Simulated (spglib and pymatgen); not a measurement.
```cif
data_Cd4Fe52Pr24
_chemical_formula_sum 'Pr24 Cd4 Fe52'
_space_group_name_H-M_alt 'I4/mcm'
_space_group_IT_number 140
_space_group_name_Hall '-I 4 2c'
_cell_length_a 8.11746
_cell_length_b 8.11746
_cell_length_c 23.62433
_cell_angle_alpha 90.000
_cell_angle_beta 90.000
_cell_angle_gamma 90.000
loop_
_atom_site_label
_atom_site_type_symbol
_atom_site_symmetry_multiplicity
_atom_site_Wyckoff_symbol
_atom_site_fract_x
_atom_site_fract_y
_atom_site_fract_z
_atom_site_occupancy
Pr1 Pr 16 l 0.33716 0.16284 0.18455 1
Pr2 Pr 8 f 0.00000 0.00000 0.10472 1
Cd1 Cd 4 a 0.00000 0.00000 0.25000 1
Fe1 Fe 16 l 0.32134 0.17866 0.05815 1
Fe2 Fe 16 k 0.06631 0.21103 0.00000 1
Fe3 Fe 16 l 0.11317 0.38683 0.09332 1
Fe4 Fe 4 d 0.00000 0.50000 0.00000 1
```

Describe the stacking of atomic layers parallel to (001) and the surface mesh of an ideal cut.

Surface mesh 8.117 Å × 8.117 Å, angle 90.0°, area 65.89 Å². The stacking repeats (up to a lateral shift) every 11.812 Å. Layers (atoms within 0.1 Å grouped), per mesh:

| layer | height (Å) | atoms | gap to next (Å) |
|---|---|---|---|
| 1 | 0.00 | Pr2 | 0.27 |
| 2 | 0.27 | Fe4 | 0.83 |
| 3 | 1.10 | Fe4 | 1.37 |
| 4 | 2.47 | Fe10 | 1.37 |
| 5 | 3.85 | Fe4 | 0.83 |
| 6 | 4.68 | Fe4 | 0.27 |
| 7 | 4.95 | Pr2 | 1.89 |
| 8 | 6.83 | Pr4 | 1.55 |
| 9 | 8.38 | Cd2 | 1.55 |
| 10 | 9.93 | Pr4 | 1.89 |

Structure: Materials Project mp-1202860, relaxed with DFT. By spglib and pymatgen, symprec 0.01 Å.
